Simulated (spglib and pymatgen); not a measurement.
**SmMnSbO: one structure**

An unreduced description of a crystal follows.

```yaml
crystal:
  lattice:
    - [0.00000, 4.20942, 0.00000]
    - [0.00000, 0.00000, 9.66695]
    - [4.20942, -4.20942, 9.66695]
  atoms:
    - { symbol: Mn, position: [0.37344, 0.69474, 0.91380] }
    - { symbol: Mn, position: [0.37344, 0.19474, 0.41380] }
    - { symbol: O, position: [0.37344, 0.69474, 0.41380] }
    - { symbol: O, position: [0.37344, 0.19474, 0.91380] }
    - { symbol: Sb, position: [0.87344, 0.88871, 0.91380] }
    - { symbol: Sb, position: [0.87344, 0.00077, 0.41380] }
    - { symbol: Sm, position: [0.87344, 0.58507, 0.41380] }
    - { symbol: Sm, position: [0.87344, 0.30441, 0.91380] }
```

Task: What is the symmetry of this crystal? Give space group, standard cell and sites.

Result: Tetragonal, point group 4/mmm, Pearson symbol tP8; the primitive cell holds 8 atoms. Sites, in one of the equivalent choices of origin:

Space group P4/nmm, origin choice 1 (No. 129); a = b = 4.209 Å, c = 9.667 Å, α = β = γ = 90.00°

```json
[
 {"atom": "Sm", "site": "2c", "symmetry": "4mm", "x": "0.0000", "y": "0.5000", "z": "0.1097"},
 {"atom": "Mn", "site": "2b", "symmetry": "-4m2", "x": "0.5000", "y": "0.5000", "z": "0.5000"},
 {"atom": "Sb", "site": "2c", "symmetry": "4mm", "x": "0.5000", "y": "0.0000", "z": "0.3060"},
 {"atom": "O", "site": "2a", "symmetry": "-4m2", "x": "0.0000", "y": "0.0000", "z": "0.0000"}
]
```

The structure is the DFT-relaxed one (GGA, GGA+U or r2SCAN) of Materials Project entry mp-510488. Worked out with spglib and pymatgen to 0.01 Å.
